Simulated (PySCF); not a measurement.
Mean harmonic wavenumber (cm⁻¹) of eight boron compounds: PBE-D3(BJ) beside B3LYP-D3(BJ), computed with PySCF for isolated molecules in the bases named; differences from unrounded values. The eight are the first of their class met in an unordered collection, after screening for sound electronic states; none was chosen by its value. Each level has its own optimised geometry.

| molecule | basis | B3LYP-D3(BJ) | PBE-D3(BJ) | difference |
|---|---|---|---|---|
| B(Me)2(PH2) (C2H8BP), SMILES B(C)(P)C | def2-SVP | 1376 | 1341 | -35 |
| CH5BClNO, SMILES COB(Cl)N | def2-SVP | 1372 | 1335 | -37 |
| B(F)(Me)2(NH3) (C₂H₉BFN), SMILES CB(C)F.N (of its parts, which are bonded in the computed structure), neutral, multiplicity 1 | def2-SVP | 1456 | 1421 | -35 |
| B(Cl)(Br)(Et) (C2H5BBrCl), SMILES ClB(Br)CC | def2-SVP | 1297 | 1265 | -33 |
| B(H)(Me)2(PH3) (C2H10BP), SMILES B(C)C.P (of its parts, which are bonded in the computed structure), neutral, multiplicity 1 | def2-SVP | 1381 | 1347 | -34 |
| CH6AsBO, SMILES COB[AsH2] | def2-SVP | 1297 | 1262 | -35 |
| CHBClF₃, SMILES FC(F)(F)BCl | def2-SVP | 830 | 802 | -28 |
| B(H)(NCO)(OMe) (C2H4BNO2), SMILES COBN=C=O | def2-SVP | 1271 | 1236 | -36 |

PBE-D3(BJ) lies below B3LYP-D3(BJ) in 8 and above it in 0 of the eight; the mean signed difference is -34 and the largest -37 cm⁻¹.
